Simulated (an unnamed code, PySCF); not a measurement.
Molecule: BNH, charge 0, multiplicity 2. 
Structure (B3LYP-D3(BJ)/def2-TZVP (unnamed code) minimum search):
```xyz
3

B      0.0000     0.0000    -0.8356
N      0.0000     0.0000     0.3981
H      0.0000     0.0000     1.3912
```
Charge 0, spin multiplicity 2.

Wanted: vertical ionisation energy (to the triplet state of charge +1; each state is the SCF solution reached for its spin), in eV. Frozen core in correlated methods unless marked; unrestricted references for open shells; no spin-orbit coupling. Non-relativistic. Basis-set limits of correlation are two-point, X^-3; Hartree-Fock from the larger set.

CCSD(T)/CBS(aug-cc-pVTZ,aug-cc-pVQZ) (unnamed code) gives 11.73 eV.

**Question.** Another calculation gave 11.52 eV. Which level was it?
A) SVWN5/def2-TZVPD (unnamed code)
B) wB97M-V/def2-TZVPD (unnamed code)
C) BHLYP/def2-TZVPD (unnamed code)
D) M06-2X/def2-TZVPD (PySCF)

**Answer.** B, wB97M-V/def2-TZVPD (unnamed code). The others give 11.64 (M06-2X), 12.05 (SVWN5), 11.20 (BHLYP) eV.
